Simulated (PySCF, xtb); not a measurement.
Se(Me)(NH2) (CH5NSe), SMILES C[Se]N. One conformer was computed; it need not be the lowest.

Harmonic wavenumbers (cm⁻¹) from GFN2-xTB run with xtb at its own minimum, in rising order: 139, 211, 265, 542, 564, 771, 858, 861, 932, 1278, 1436, 1438, 1472, 2995, 3003, 3055, 3334, 3368.

Task: What does PySCF with PBE-D3(BJ)/def2-SVP give at its own minimum? (The exact figures need the calculation; the answer reports its results.)

Result: 143, 211, 359, 538, 566, 768, 859, 864, 1003, 1228, 1378, 1393, 1510, 2969, 3083, 3086, 3398, 3503. Paired by order, the mean absolute difference is 39 cm⁻¹ and the zero-point energies are 37.9 and 38.4 kcal/mol.
